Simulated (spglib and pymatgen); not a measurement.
Space group I4/mmm (No. 139); a = 4.1705 Å, b = 4.1705 Å, c = 9.9059 Å, α = 90.00°, β = 90.00°, γ = 90.00°

| atom | site | symmetry | x | y | z |
|---|---|---|---|---|---|
| Sr | 2a | 4/mmm | 0.0000 | 0.0000 | 0.0000 |
| Si | 4e | 4mm | 0.0000 | 0.0000 | 0.3758 |
| Cu | 4d | -4m2 | 0.0000 | 0.5000 | 0.2500 |

Compute the powder pattern for neutron radiation (λ = 1.5401 Å).

Simulated powder pattern, neutron, λ = 1.5401 Å (kinematic, ideal powder, no thermal factors, coherent scattering alone; the 30 strongest lines at most, above 1 %, up to 2θ = 90°):

| 2θ (°) | d (Å) | I/Imax (%) | hkl |
|---|---|---|---|
| 17.89 | 4.953 | 13 | (002) |
| 34.61 | 2.589 | 34 | (103) |
| 35.38 | 2.534 | 100 | (112) |
| 36.23 | 2.476 | 9.4 | (004) |
| 43.34 | 2.085 | 65 | (200) |
| 47.24 | 1.922 | 8.2 | (202) |
| 47.91 | 1.896 | 32 | (114) |
| 50.97 | 1.790 | 18 | (105) |
| 55.60 | 1.651 | 1.7 | (006) |
| 56.61 | 1.624 | 29 | (213) |
| 57.73 | 1.595 | 17 | (204) |
| 62.97 | 1.475 | 35 | (220) |
| 64.63 | 1.441 | 35 | (116) |
| 66.03 | 1.413 | 4.8 | (222) |
| 69.09 | 1.358 | 22 | (215) |
| 73.01 | 1.294 | 4.6 | (206) |
| 73.88 | 1.281 | 9.8 | (303) |
| 74.35 | 1.274 | 60 | (312) |
| 74.86 | 1.267 | 12 | (224) |
| 76.91 | 1.238 | 14 | (008) |
| 82.83 | 1.164 | 29 | (314) |
| 85.17 | 1.138 | 8.7 | (305) |
| 88.89 | 1.100 | 3.7 | (226) |
| 89.72 | 1.092 | 16 | (323) |

The structure is the DFT-relaxed one (GGA, GGA+U or r2SCAN) of Materials Project entry mp-7877. By spglib and pymatgen, symprec 0.01 Å.
